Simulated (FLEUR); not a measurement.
FLEUR is run on PtS (P6_3mc, 4 atoms in the cell), and the run fails. The aim is a self-consistent single point with DFT, PBE, all-electron FLAPW (FLEUR), scalar-relativistic valence.

Cell that was meant: a = 3.8514 Å, b = 3.8514 Å, c = 6.3077 Å, α = 90.00°, β = 90.00°, γ = 120.00°.

Part of the input:

```xml
   <atomSpecies>
      <species name="Platinum (Pt)" element="Pt" atomicNumber="78">
         <mtSphere radius="2.47" gridPoints="869" logIncrement="0.015"/>
         <atomicCutoffs lmax="10" lnonsphr="14"/>
         <electronConfig flipSpins="F">
            <coreConfig>(1s1/2) (2s1/2) (2p1/2) (2p3/2) (3s1/2) (3p1/2) (3p3/2) (4s1/2) (3d3/2) (3d5/2) (4p1/2) (4p3/2) (5s1/2) (4d3/2) (4d5/2) (4f5/2) (4f7/2)</coreConfig>
            <valenceConfig>(5p1/2) (5p3/2) (6s1/2) (5d3/2) (5d5/2)</valenceConfig>
[...]
      </species>
      <species name="Sulfur (S)" element="S" atomicNumber="16">
         <mtSphere radius="1.61" gridPoints="569" logIncrement="0.02"/>
         <atomicCutoffs lmax="6" lnonsphr="14"/>
         <electronConfig flipSpins="F">
            <coreConfig>(1s1/2) (2s1/2) (2p1/2) (2p3/2)</coreConfig>
            <valenceConfig>(3s1/2) (3p1/2) (3p3/2)</valenceConfig>
```

The program printed (abridged):

```
      Welcome to FLEUR        (www.flapw.de)
      MaX-Release 8.1          (www.max-centre.eu)
************FLEUR-Warning*****************
Error message: lnonsph cannot be larger than lmax
Error from PE:0/1
Warnings not ignored. To make the warning nonfatal create a file 'JUDFT_WARN_ONLY' in the working directory or start FLEUR with the -warn_only command line option.
```

Problem. From the messages shown, name the fault and mend the input.

Solution. The fault is a non-spherical cutoff above the angular cutoff of the basis. The cutoff of the non-spherical Hamiltonian terms refers to basis functions in the spheres, so it cannot exceed their own angular cutoff. To fix it, keep it at or under the basis's cutoff. The program stopped before any SCF iteration.

The sound input it was made from differs as follows (other fixes are possible):
```diff
-         <atomicCutoffs lmax="10" lnonsphr="14"/>
+         <atomicCutoffs lmax="10" lnonsphr="8"/>
-         <atomicCutoffs lmax="6" lnonsphr="14"/>
+         <atomicCutoffs lmax="6" lnonsphr="4"/>
```

With that input, the run converged in 17 iterations: free energy E − TS -1025647.4412 eV; Fermi level (on the code's own zero) 7.98 eV; largest force (vector length) 0.163 eV/Å (DFT, PBE, all-electron FLAPW (FLEUR), scalar-relativistic valence).

On the sound input: the starting cell was generated: these elements placed on a structure prototype, without a prior relaxation; it need not be a known phase or ordering of this composition. Spin polarisation is off. Values depend on the basis (sphere radii, cutoffs, local orbitals), which need not be converged.
